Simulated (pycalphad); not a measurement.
Computed with pycalphad from the COST 507 light-alloy database (1999), at 1 atm. The data set is of 1999 and partly superseded. Amounts are mole fractions of atoms.

Question: Give the equilibrium state of Sn-15.95Zr (wt.%) at 1400 K.

Answer: 
```
T = 1400.00 K, P = 101325 Pa, N = 1 mol of atoms
G = -139338 J/mol, H = 5254 J/mol, S = 103.28 J/(mol K)  (SER reference)
chemical potentials (J/mol): Sn -119641, Zr -219122
phase             fraction      x(Sn)      x(Zr)
LIQUID              0.7805     0.8401     0.1599
SN2ZR               0.2195     0.6667     0.3333
```

Question: Give the equilibrium state of Sn-15.95Zr (wt.%) at 500 K.

Answer: SN2ZR, fraction 0.594, with 27.8 Zr wt.%; bct (Sn), fraction 0.406, with no Zr wt.%.

Database names, with the compositions (at.%) that they take in these runs: SN2ZR: Sn 67 Zr 33. An entry "none" or "no" means that the model of the phase leaves that element out.
